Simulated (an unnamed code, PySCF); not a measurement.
Reaction (SMILES): Br[Si](Br)Br → Br[Si-](Br)Br (an electron is taken up)
Each molecule is optimised on its own at B3LYP-D3(BJ)/def2-TZVP (unnamed code). Frequencies are from the unnamed code or PySCF.

Wanted: adiabatic electron affinity (0 K, with B3LYP-D3(BJ) harmonic zero-point energies), positive where the reaction releases energy, in eV. Correlated levels leave the core frozen unless marked. Open shells are spin-unrestricted. Spin-orbit coupling is left out. The frozen core is the preceding noble-gas configuration, with the filled d and f shells of earlier blocks. Non-relativistic. Anions need diffuse functions: def2-D sets add few; the other sets have none. CBS marks a two-point X^-3 extrapolation of the correlation energy; Hartree-Fock from the larger set.

```
level                                        program  adiabatic electron affinity (eV)
------------------------------------  --------------  --------------------------------
PBE-D4/def2-TZVPD                    unnamed + dftd4                        (withheld)
wB97M-V/def2-TZVPD                           unnamed                              3.21
B2PLYP-D4/def2-TZVPD                 unnamed + dftd4                        (withheld)
SCS-MP2/def2-SVP                             unnamed                              2.62
SCS-MP2/def2-SVPD                            unnamed                              3.10
CCSD/6-31G                                   unnamed                              3.63
CCSD(T)/CBS(def2-TZVPPD,def2-QZVPPD)         unnamed                        (withheld)
```

**Question.** Fill in the missing entries.

**Answer.** 
- PBE-D4/def2-TZVPD, adiabatic electron affinity (eV): 3.05
- B2PLYP-D4/def2-TZVPD, adiabatic electron affinity (eV): 3.08
- CCSD(T)/CBS(def2-TZVPPD,def2-QZVPPD), adiabatic electron affinity (eV): 3.16
